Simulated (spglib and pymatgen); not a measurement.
# NbP₄(S₂Cl)₅: a form to analyse

Consider the following.

```
CELL_PARAMETERS angstrom
     10.30219     0.00000     0.00000
      4.46243    10.84639     0.00000
      4.67259     2.48963    11.13149
ATOMIC_POSITIONS crystal
  Nb 0.95790 0.87150 0.65610
  Nb 0.04210 0.12850 0.34390
  P  0.30500 0.34940 0.83670
  P  0.69500 0.65060 0.16330
  P  0.37760 0.27130 0.56790
  P  0.62240 0.72870 0.43210
  P  0.70060 0.94420 0.16350
  P  0.29940 0.05580 0.83650
  P  0.02480 0.32410 0.76310
  P  0.97520 0.67590 0.23690
  S  0.65710 0.12020 0.08520
  S  0.34290 0.87980 0.91480
  S  0.07350 0.12980 0.84820
  S  0.92650 0.87020 0.15180
  S  0.84860 0.65480 0.41970
  S  0.15140 0.34520 0.58030
  S  0.57510 0.92280 0.34650
  S  0.42490 0.07720 0.65350
  S  0.18030 0.60830 0.22600
  S  0.81970 0.39170 0.77400
  S  0.92120 0.57760 0.15120
  S  0.07880 0.42240 0.84880
  S  0.50940 0.70940 0.59840
  S  0.49060 0.29060 0.40160
  S  0.64760 0.84490 0.07820
  S  0.35240 0.15510 0.92180
  S  0.35160 0.43910 0.91540
  S  0.64840 0.56090 0.08460
  S  0.43070 0.37000 0.65380
  S  0.56930 0.63000 0.34620
  Cl 0.80010 0.04820 0.73460
  Cl 0.19990 0.95180 0.26540
  Cl 0.13230 0.01150 0.53230
  Cl 0.86770 0.98850 0.46770
  Cl 0.21670 0.23200 0.26870
  Cl 0.78330 0.76800 0.73130
  Cl 0.87390 0.27560 0.45810
  Cl 0.12610 0.72440 0.54190
  Cl 0.92450 0.20600 0.19850
  Cl 0.07550 0.79400 0.80150
```

Task: Reduce this cell to its standard setting and name the space group.

Result: Triclinic, point group -1, Pearson symbol aP40; the primitive cell holds 40 atoms. Sites, in one of the equivalent choices of origin:

Space group P-1 (No. 2); a = 10.3022 Å, b = 11.7285 Å, c = 12.3265 Å, α = 70.67°, β = 67.72°, γ = 67.64°

| atom | site | symmetry | x | y | z |
|---|---|---|---|---|---|
| Nb | 2i | 1 | 0.0421 | 0.1285 | 0.3439 |
| P | 2i | 1 | 0.3050 | 0.3494 | 0.8367 |
| P | 2i | 1 | 0.3776 | 0.2713 | 0.5679 |
| P | 2i | 1 | 0.2994 | 0.0558 | 0.8365 |
| P | 2i | 1 | 0.0248 | 0.3241 | 0.7631 |
| S | 2i | 1 | 0.6571 | 0.1202 | 0.0852 |
| S | 2i | 1 | 0.0735 | 0.1298 | 0.8482 |
| S | 2i | 1 | 0.1514 | 0.3452 | 0.5803 |
| S | 2i | 1 | 0.4249 | 0.0772 | 0.6535 |
| S | 2i | 1 | 0.1803 | 0.6083 | 0.2260 |
| S | 2i | 1 | 0.0788 | 0.4224 | 0.8488 |
| S | 2i | 1 | 0.4906 | 0.2906 | 0.4016 |
| S | 2i | 1 | 0.3524 | 0.1551 | 0.9218 |
| S | 2i | 1 | 0.6484 | 0.5609 | 0.0846 |
| S | 2i | 1 | 0.4307 | 0.3700 | 0.6538 |
| Cl | 2i | 1 | 0.1999 | 0.9518 | 0.2654 |
| Cl | 2i | 1 | 0.1323 | 0.0115 | 0.5323 |
| Cl | 2i | 1 | 0.2167 | 0.2320 | 0.2687 |
| Cl | 2i | 1 | 0.1261 | 0.7244 | 0.5419 |
| Cl | 2i | 1 | 0.9245 | 0.2060 | 0.1985 |

Coordinates from mp-561160 of the Materials Project (computed, not measured). Analysis: spglib and pymatgen, 0.01 Å.
